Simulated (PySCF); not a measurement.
Zr(OH)4 (H4O4Zr), SMILES [OH][Zr]([OH])([OH])[OH], multiplicity 1.

Coordinates come from a PBE0-D3(BJ)/def2-SVP optimisation. The multiplicity is an assumed one; no other spin state was optimised. The isomer is the one that the SMILES or the coordinates give; other isomers of the formula were not compared. The def2 effective core potentials stand for the cores of Zr; spin–orbit coupling is left out. Other conformers were not sampled.

All values below come from PBE/def2-TZVP (PySCF).

Symmetry labels are those of the subgroup D2 that the program uses (full group Td).

Computed valence orbital energies around the gap with their symmetry:
```json
[
 {"orbital": "HOMO−7", "symmetry": "A", "energy (eV)": "-8.01"},
 {"orbital": "HOMO−6", "symmetry": "A", "energy (eV)": "-8.01"},
 {"orbital": "HOMO−5", "symmetry": "B1", "energy (eV)": "-7.34"},
 {"orbital": "HOMO−4", "symmetry": "B2", "energy (eV)": "-7.34"},
 {"orbital": "HOMO−3", "symmetry": "B3", "energy (eV)": "-7.34"},
 {"orbital": "HOMO−2", "symmetry": "B1", "energy (eV)": "-6.79"},
 {"orbital": "HOMO−1", "symmetry": "B2", "energy (eV)": "-6.79"},
 {"orbital": "HOMO", "symmetry": "B3", "energy (eV)": "-6.79"},
 {"orbital": "LUMO", "symmetry": "A", "energy (eV)": "-0.61"},
 {"orbital": "LUMO+1", "symmetry": "A", "energy (eV)": "0.09"},
 {"orbital": "LUMO+2", "symmetry": "A", "energy (eV)": "0.09"},
 {"orbital": "LUMO+3", "symmetry": "B1", "energy (eV)": "0.10"}
]
```
